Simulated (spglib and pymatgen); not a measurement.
**Mn$_{3}$NiP$_{2}$: one structure**

```
CELL_PARAMETERS angstrom
      3.59873     0.00000     0.00000
      0.00000     6.90471     0.00000
      0.00000     0.00000     6.11652
ATOMIC_POSITIONS crystal
  Mn 0.00000 0.81609 0.64072
  Mn 0.00000 0.18391 0.14072
  Mn 0.50000 0.08126 0.47439
  Mn 0.50000 0.91874 0.97439
  Mn 0.00000 0.42092 0.52904
  Mn 0.00000 0.57908 0.02904
  Ni 0.50000 0.68439 0.35757
  Ni 0.50000 0.31561 0.85757
  P  0.50000 0.62243 0.73556
  P  0.50000 0.37757 0.23556
  P  0.00000 0.87146 0.26274
  P  0.00000 0.12854 0.76274
```

### Question
Give it as an XYZ file.

### Answer

```xyz
12
Lattice="3.5987 0.0000 0.0000 0.0000 6.9047 0.0000 0.0000 0.0000 6.1165" Properties=species:S:1:pos:R:3 pbc="T T T"
Mn     0.0000     5.6349     3.9190
Mn     0.0000     1.2698     0.8607
Mn     1.7994     0.5611     2.9016
Mn     1.7994     6.3436     5.9599
Mn     0.0000     2.9063     3.2359
Mn     0.0000     3.9984     0.1776
Ni     1.7994     4.7255     2.1871
Ni     1.7994     2.1792     5.2453
P      1.7994     4.2977     4.4991
P      1.7994     2.6070     1.4408
P      0.0000     6.0172     1.6071
P      0.0000     0.8875     4.6653
```

Structure: Materials Project mp-1221804, relaxed with DFT. Analysis: spglib and pymatgen, 0.01 Å.
